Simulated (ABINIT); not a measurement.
An input for ABINIT 10.8.3 (InP (F-43m)):

```
acell 3*1.0 Angstrom
rprim 
  -0.000000000000 2.934350000000 2.934350000000
  2.934350000000 -0.000000000000 2.934350000000
  2.934350000000 2.934350000000 -0.000000000000
ntypat 2
znucl 49 15
natom 2
typat 1 2
xred 
  0.000000000000 0.000000000000 0.000000000000
  0.250000000000 0.250000000000 0.250000000000
pp_dirpath "pseudos"
pseudos "In.upf, P.upf"
ecut 33
ngkpt 4 4 4
nshiftk 1
shiftk 0 0 0
kptopt 1
chksymbreak 0
irdden 1
istwfk *1
nband 88
prtvol 0
optdriver 6
gwr_task "HDIAGO"
paral_kgb 0
occopt 1
indata_prefix "in"
outdata_prefix "out"
tmpdata_prefix "tmp"
```

```sh
OMP_NUM_THREADS=1 mpirun -n 4 abinit run.abi > log
```

Estimate wall time and host memory on 4 MPI ranks of AMD EPYC 9R14 (Zen 4), shared host.

It took 26 s; on shared hardware allow 13 s to 52 s. Peak host memory was 2.3 GiB.

[Paths, hosts, dates, memory and timing lines, banners, echoed tables and standing remarks are left out of the program output.]

[Logs are printed without paths, hosts, clocks, repeated set-up lines and the standing remarks that a program may print on its own settings, such as how far it seeks lower states.]

[Runs of the session that timed out or met a known fault of the program may be left out.]

[Hosts, paths, dates, database ids (printed as entryN), source tags and the programs' standing remarks are cut or masked in the printed files.]

[G0W0 gaps are taken among the corrected bands and points alone; a level outside them can change the order at an edge.]

[Where the unnamed code stands beside ABINIT at settings called matched, ABINIT's density can come from a denser mesh and the files from another edition; pairs whose starting gaps differed by over 0.03 eV were left out, so agreement reads better than it is.]
